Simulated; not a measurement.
**Convergence series on GaN (P6_3mc, 8 atoms in the cell)**

```
GaN
1.0
    3.12216     0.00000     0.00000
   -1.56108     2.70387     0.00000
    0.00000     0.00000    10.22117
Ga N
4 4
Direct
  0.00000   0.00000   0.00000
  0.00000   0.00000   0.50000
  0.66667   0.33333   0.75018
  0.33333   0.66667   0.25018
  0.00000   0.00000   0.81216
  0.00000   0.00000   0.31216
  0.66667   0.33333   0.56329
  0.33333   0.66667   0.06329
```

Method of the run: PBE, harder PAW files (source: dft) (plane waves).

The starting cell was generated: these elements placed on a structure prototype, without a prior relaxation; it need not be a known phase or ordering of this composition. Its lattice was rescaled by a random factor within 2.5 % of one. In the base run, with a pressure of about 18 GPa the cell is away from its equilibrium volume at this level. The program's pressure includes its estimate of the finite-basis (Pulay) stress.

Held fixed: basis.ecutwfc = 75 Ry; kpoints.mp_grid.grid = 6 6 2; hamiltonian.xc = pbe; hamiltonian.pseudopotentials = {kind: paw, source: dft}; scf.occupations.method = methfessel_paxton; scf.occupations.width = 0.0037 Ry.

ΔF is the free energy per atom less that of the last row (1e-12 eV).

The program corrects its stress for the error left by an unfinished SCF, so loose thresholds cost less than they might elsewhere.

The series runs over scf.convergence.dr2_threshold = 0.1 eV; 0.01 eV; 0.001 eV; 0.0001 eV; 1e-05 eV; 1e-06 eV; 1e-08 eV; 1e-10 eV; 1e-12 eV.

### Question
From which setting on does the pressure stay within 0.05 GPa of the last one?

### Answer
From scf.convergence.dr2_threshold = 0.001 eV on; the one before it is off by 0.11 GPa. The value it settles on is 17.86 GPa at this level of theory and with the other settings as held.

### Question
From which setting on does the gap on the mesh stay within 0.01 eV of the last one?

### Answer
From scf.convergence.dr2_threshold = 0.001 eV on; the one before it is off by 0.015 eV. The value it settles on is 2.187 eV at this level of theory and with the other settings as held.

```csv
scf.convergence.dr2_threshold,ΔF (meV/atom),pressure (GPa),largest force (eV/Å),gap on the mesh (eV),iterations
0.1 eV,1.31,17.51,0.196,2.169,4
0.01 eV,0.05,17.97,0.197,2.172,5
0.001 eV,0.00,17.86,0.196,2.187,7
0.0001 eV,0.00,17.86,0.196,2.187,7
1e-05 eV,0.00,17.86,0.196,2.187,7
1e-06 eV,0.00,17.86,0.196,2.187,8
1e-08 eV,0.00,17.86,0.196,2.187,10
1e-10 eV,0.00,17.86,0.196,2.187,12
1e-12 eV,0.00,17.86,0.196,2.187,14
```

Gaps are taken between levels on the mesh.

Keys are those of the program.
